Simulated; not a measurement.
System: C$_{4}$H$_{10}$N, charge 0, multiplicity 2. It need not be the lowest isomer of its formula. 
Structure (B3LYP-D3(BJ)/def2-TZVP minimum search):
```
C
H 1 1.0953
C 1 1.5272 2 108.25
H 3 1.0901 1 110.79 2 -61.30
H 3 1.0916 4 108.40 1 -122.13
H 3 1.0944 4 108.11 5 -116.53
C 1 1.5274 2 108.63 3 121.33
H 7 1.0913 1 111.01 2 -61.77
H 7 1.0925 8 107.85 1 -122.56
H 7 1.0939 8 107.54 9 -116.00
C 1 1.5286 2 106.76 3 -119.37
H 11 1.1037 1 109.99 2 -67.16
H 11 1.1048 12 104.59 1 117.71
N 11 1.4355 12 109.34 13 118.00
H 14 1.0251 11 107.43 12 -58.70
```
Charge 0, spin multiplicity 2.

Property: atomisation energy (electronic, to ground-state atoms), in kcal/mol. Cores are frozen in the correlated levels unless marked. UHF or UKS for open shells. Spin-orbit coupling is left out. No relativistic terms. The coupled-cluster limit lacks core correlation, which all-electron functionals hold. CBS marks a two-point X^-3 extrapolation of the correlation energy; Hartree-Fock from the larger set.

| level | program | atomisation energy (kcal/mol) |
|---|---|---|
| HF/cc-pVTZ | unnamed code | 1012.0 |
| PBE-D3(BJ)/def2-TZVPD | unnamed code + dftd3 | 1390.8 |

Question: What does CCSD(T)/CBS(cc-pVTZ,cc-pVQZ) give?

Answer: 1359.0 kcal/mol, so PBE-D3(BJ)/def2-TZVPD differs from it by 31.8 kcal/mol.
